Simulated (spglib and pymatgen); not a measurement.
```cif
data_Ca4Lu8O16
_chemical_formula_sum 'Ca4 Lu8 O16'
_space_group_name_H-M_alt 'Pnma'
_space_group_IT_number 62
_space_group_name_Hall '-P 2ac 2n'
_cell_length_a 9.78230
_cell_length_b 3.29406
_cell_length_c 11.57723
_cell_angle_alpha 90.000
_cell_angle_beta 90.000
_cell_angle_gamma 90.000
loop_
_space_group_symop_operation_xyz
  'x, y, z'
  '-x, -y, -z'
  '-x+1/2, -y, z+1/2'
  'x+1/2, y, -z+1/2'
  'x+1/2, -y+1/2, -z+1/2'
  '-x+1/2, y+1/2, z+1/2'
  '-x, y+1/2, -z'
  'x, -y+1/2, z'
loop_
_atom_site_label
_atom_site_type_symbol
_atom_site_symmetry_multiplicity
_atom_site_Wyckoff_symbol
_atom_site_fract_x
_atom_site_fract_y
_atom_site_fract_z
_atom_site_occupancy
Ca1 Ca 4 c 0.24595 0.25000 0.64872 1
Lu1 Lu 4 c 0.07920 0.25000 0.39007 1
Lu2 Lu 4 c 0.07465 0.25000 0.88613 1
O1 O 4 c 0.28974 0.25000 0.32047 1
O2 O 4 c 0.37190 0.25000 0.02286 1
O3 O 4 c 0.01739 0.75000 0.28422 1
O4 O 4 c 0.07885 0.25000 0.07792 1
```

Q: Which lines does a powder of this crystal give with neutron radiation (λ = 1.5401 Å)?

A: Simulated powder pattern, neutron, λ = 1.5401 Å (kinematic, ideal powder, no thermal factors, coherent scattering alone; the 30 strongest lines at most, above 1 %, up to 2θ = 90°):

| 2θ (°) | d (Å) | I/Imax (%) | hkl |
|---|---|---|---|
| 18.12 | 4.891 | 19 | (200) |
| 30.86 | 2.894 | 20 | (004) |
| 31.45 | 2.841 | 27 | (302) |
| 32.55 | 2.748 | 17 | (112) |
| 35.80 | 2.505 | 21 | (013) |
| 36.02 | 2.491 | 22 | (303)+(204) |
| 37.00 | 2.427 | 70 | (113) |
| 39.62 | 2.272 | 65 | (311) |
| 39.97 | 2.253 | 19 | (105) |
| 39.98 | 2.253 | 42 | (402) |
| 40.40 | 2.230 | 35 | (213) |
| 45.61 | 1.987 | 100 | (214)+(313) |
| 46.18 | 1.964 | 59 | (410) |
| 46.88 | 1.936 | 18 | (411) |
| 50.81 | 1.795 | 32 | (206) |
| 55.26 | 1.661 | 38 | (306) |
| 55.75 | 1.647 | 86 | (020) |
| 55.96 | 1.641 | 45 | (116) |
| 56.37 | 1.630 | 18 | (600) |
| 56.58 | 1.625 | 51 | (414) |
| 56.94 | 1.615 | 40 | (512) |
| 58.49 | 1.576 | 46 | (216) |
| 65.09 | 1.432 | 17 | (024)+(108) |
| 65.65 | 1.421 | 39 | (604) |
| 65.85 | 1.417 | 26 | (612) |
| 70.78 | 1.330 | 49 | (422)+(125) |
| 78.77 | 1.214 | 34 | (226) |
| 81.53 | 1.179 | 17 | (517) |
| 82.37 | 1.169 | 44 | (326) |
| 83.30 | 1.159 | 21 | (620) |

Structure: Materials Project mp-504539, relaxed with DFT. Analysis: spglib and pymatgen, 0.01 Å.
